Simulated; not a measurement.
A set of cells, compared by their band gap.

Cell A: a stack of composition LiAg5F on the in-plane vectors of LiF (rock salt, Fm-3m) (100), but not a cut of that crystal, 7 atoms, square cell of 2.83 Å (8.0 Å²), symmetry P4mm, 11.1 Å thick under 16 Å of vacuum, so it may be strained; planes from bottom to top: Ag × 5 | LiF, its two faces unlike (dipole correction applied); a model cell; spin state with PBE: run without spin, k-point mesh 16×16×1.
```xyz
7
Lattice="2.8288 0.0000 0.0000 0.0000 2.8288 0.0000 0.0000 0.0000 26.7021" Properties=species:S:1:pos:R:3 pbc="T T T"
Ag     0.0000     0.0000     7.7589
Ag     1.4144     1.4144     9.8481
Ag     0.0000     0.0000    11.9472
Ag     1.4144     1.4144    14.0460
Ag     0.0000     0.0000    16.1207
F      0.0000     0.0000    18.8914
Li     1.4144     1.4144    18.8156
```

Cell B: a stack of composition Li2Ag5F2 on the in-plane vectors of LiF (rock salt, Fm-3m) (100), but not a cut of that crystal, 9 atoms, square cell of 2.83 Å (8.0 Å²), symmetry P4mm, 13.2 Å thick under 16 Å of vacuum, so it may be strained; planes from bottom to top: Ag × 5 | LiF × 2, its two faces unlike (dipole correction applied); a model cell; spin state with PBE: run without spin, k-point mesh 16×16×1.
```
CELL_PARAMETERS angstrom
      2.82877     0.00000     0.00000
      0.00000     2.82877     0.00000
      0.00000     0.00000    28.68980
ATOMIC_POSITIONS crystal
  Ag 0.00000 0.00000 0.26859
  Ag 0.50000 0.50000 0.34140
  Ag 0.00000 0.00000 0.41454
  Ag 0.50000 0.50000 0.48767
  Ag 0.00000 0.00000 0.55990
  F  0.00000 0.00000 0.65620
  Li 0.50000 0.50000 0.65710
  Li 0.00000 0.00000 0.72509
  F  0.50000 0.50000 0.72775
```

All numbers come from an electronic-structure code, plane waves with PAW, the program's default PAW set, cutoff 420 eV, 500 eV for r2SCAN. The structures are at rest with PBE+D3(BJ), within the held lattices; other levels are single points on them. Neutral cells; Fermi-Dirac smearing of at most 0.10 eV in the solids, energies taken to zero width. The lattices are those relaxed with PBE+D3(BJ) or held as stated, so at other levels the solids can be strained, which adds to the spread. The structures are the rest points that the relaxations reached, not proven lowest. No correction for cell size. The runs are scalar-relativistic, without spin-orbit coupling. A dispersion term ran beside these levels; it doesn't touch the electrons. Gaps are highest filled to lowest empty Kohn-Sham level on the run's k-point mesh, states of defects and surfaces included; edges off the mesh make the true gap smaller, and under 0.08 eV counts as none.

Task: What does PBE give for the band gap of each cell (eV)?

Result: 
```json
[
 {"cell": "A", "PBE": "none"},
 {"cell": "B", "PBE": "none"}
]
```

With PBE the value differs by no more than 0 eV between the cells.

Task: Does the picture change with the functional?

Result: 
| system | r2SCAN |
|---|---|
| A | none |
| B | none |

With r2SCAN the value differs by no more than 0 eV between the cells.
